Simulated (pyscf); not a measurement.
PySCF, gas phase, ωB97X-D3(BJ)/def2-SVP geometries.

PBE/def2-TZVP puts the barrier of :HSi–SiH₃ [singlet] + digermane (H₃Ge–GeH₃) -> H₂Si=SiH₂ + digermane (H₃Ge–GeH₃) (concerted two-bond exchange; singlet surface; H–Si, Ge–H broken, H–Si, Ge–H formed) at 0.49 eV and the reaction energy at -0.38 eV, from the separated reactants. What do r²SCAN/def2-TZVP, B3LYP-D3(BJ)/def2-TZVP, ωB97M-D3(BJ)/def2-TZVP give on the same structures?

r²SCAN: ΔE‡ = 0.51 eV, ΔE = -0.45 eV; B3LYP-D3(BJ): ΔE‡ = 0.65 eV, ΔE = -0.27 eV; ωB97M-D3(BJ): ΔE‡ = 0.76 eV, ΔE = -0.16 eV. PBE's barrier lies under all of them, by 0.02 to 0.27 eV. Its reaction energy lies among theirs. On the reactant side the descent ends in an adduct with a H–Si, Ge–Si contact (not fully relaxed), 0.86 eV under the separated species and 1.44 eV under the saddle at ωB97X-D3(BJ)/def2-TZVP. What is counted as formed (H–Si) is already present as a longer contact in the reactant adduct; forming that adduct is a step of its own. At ωB97X-D3(BJ) the barrier from the zero used here is 0.58 eV. This is the saddle that the search found; another between the same sides may lie lower. Elements up to Kr have no core potential and no relativistic terms here.
